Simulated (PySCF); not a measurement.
Gas-phase reaction: 2 MoO2(OH)2 ⇌ 2 MoO3 + 4 H + O2

Computed with PySCF (xtb for GFN2) and rigid-rotor harmonic-oscillator thermochemistry at 1 bar. S°(298 K) at PBE0/def2-TZVP differs from the NASA 1993 table for MoO3 (+7 J/mol/K); whether the harmonic model or the table's entry is off was not settled. † marks an energy on the PBE0/def2-TZVP geometry and frequencies; other levels use their own. MP2 and CCSD(T) freeze the core. Open shells (unrestricted): H (multiplicity 2), O2 (multiplicity 3); the rest are closed-shell singlets. GFN2 has no spin-polarisation term. Mo: scalar-relativistic def2 core potential, no spin-orbit coupling. No R ln 2 is added for the mirror-image form of MoO2(OH)2. MP2 isn't extrapolated to the basis-set limit; its ΔH°(298 K) is 1731.7 kJ in def2-SVP and 1820.0 kJ in def2-TZVPP. CCSD(T) isn't extrapolated to the basis-set limit; its ΔH°(298 K) is 1815.7 kJ in def2-SVP and 1900.1 kJ in def2-TZVPP. The harmonic model lacks anharmonicity and excited electronic states, which grow with temperature; levels with a mode under 35 cm⁻¹ are left out. Strong static correlation: MoO3. Warning, large T1 diagnostic: MoO2(OH)2, MoO3 (CCSD(T)/def2-SVP†). Warning, point group unlike the PBE0 one: MoO2(OH)2 (GFN2-xTB).

| level | ΔE electronic, kJ | ΔH°(298 K), kJ | ΔS°(298 K), J/K | ΔG°(2000 K), kJ |
|---|---|---|---|---|
| CCSD(T)/def2-SVP† | 1911 | 1816 | 570 | 656 |
| GFN2-xTB | 2525 | 2439 | 564 | 1298 |
| M06-2X/def2-TZVP† | 2033 | 1938 | 570 | 779 |
| MP2/def2-SVP† | 1827 | 1732 | 570 | 572 |
| MP2/def2-TZVPP† | 1916 | 1820 | 570 | 661 |
| PBE/def2-TZVP† | 1899 | 1803 | 570 | 644 |
| PBE0/def2-QZVP† | 1982 | 1886 | 570 | 727 |
| LDA/def2-TZVP† | 2134 | 2039 | 570 | 880 |
| ωB97X-V/def2-TZVP† | 2001 | 1906 | 570 | 747 |
ΔH° is lowest at MP2/def2-SVP† and highest at GFN2-xTB. No reference value is set beside these.
